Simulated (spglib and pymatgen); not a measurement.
# Ti2SnC in P6₃/mmc

```cif
data_C2Sn2Ti4
_chemical_formula_sum 'Ti4 Sn2 C2'
_space_group_name_H-M_alt 'P63/mmc'
_space_group_IT_number 194
_space_group_name_Hall '-P 6c 2c'
_cell_length_a 3.17017
_cell_length_b 3.17017
_cell_length_c 13.69520
_cell_angle_alpha 90.000
_cell_angle_beta 90.000
_cell_angle_gamma 120.000
loop_
_atom_site_label
_atom_site_type_symbol
_atom_site_symmetry_multiplicity
_atom_site_Wyckoff_symbol
_atom_site_fract_x
_atom_site_fract_y
_atom_site_fract_z
_atom_site_occupancy
Ti1 Ti 4 f 0.33333 0.66667 0.08134 1
Sn1 Sn 2 d 0.66667 0.33333 0.25000 1
C1 C 2 a 0.00000 0.00000 0.00000 1
```

### Question
Do the factor-group analysis of the Γ-point phonons.

### Answer
Point group 6/mmm, 8 atoms in the primitive cell, 24 modes. Γ = A1g + 2B1g + E1g + 2E2g + 3A2u + 2B2u + 3E1u + 2E2u. Acoustic: A2u + E1u. IR active: 2A2u + 2E1u. Raman active: A1g + E1g + 2E2g. Silent: 2B1g + 2B2u + 2E2u. (Labels as in phonopy's character tables, standard setting.)

Structure: Materials Project mp-3871, relaxed with DFT. (spglib and pymatgen; tolerance 0.01 Å.)
